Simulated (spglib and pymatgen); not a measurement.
# Li2CoGeO4 structure problem

Space group Pc (No. 7); a = 5.1060 Å, b = 5.5241 Å, c = 8.2140 Å, α = 90.00°, β = 128.37°, γ = 90.00°

```csv
atom,site,symmetry,x,y,z
Li,2a,1,0.2548,0.1637,0.7531
Li,2a,1,0.5054,0.6711,0.0045
Co,2a,1,0.9984,0.6674,0.4988
Ge,2a,1,0.7485,0.1692,0.2535
O,2a,1,0.3968,0.1763,0.2517
O,2a,1,0.6329,0.3215,0.0252
O,2a,1,0.0892,0.3224,0.4813
O,2a,1,0.8624,0.1364,0.7545
```

Problem. With the formal charges Li +1, Co +2, Ge +4, O -2, give the electrostatic site potentials and the Ewald energy per formula unit.

Solution. Ewald energy -226.57 eV per Li2CoGeO4 (-21861 kJ/mol). Potentials: Li (2a at 0.255, 0.164, 0.753) -15.36 V, Li (2a at 0.505, 0.671, 0.004) -15.86 V, Co (2a) -23.42 V, Ge (2a) -42.82 V, O (2a at 0.397, 0.176, 0.252) 25.76 V, O (2a at 0.633, 0.321, 0.025) 25.35 V, O (2a at 0.089, 0.322, 0.481) 25.23 V, O (2a at 0.862, 0.136, 0.755) 25.56 V (zero of potential: the cell average). This is the point-charge term alone, without repulsion, polarisation or covalency.

The structure is the DFT-relaxed one (GGA, GGA+U or r2SCAN) of Materials Project entry mp-756582. Worked out with spglib and pymatgen to 0.01 Å.
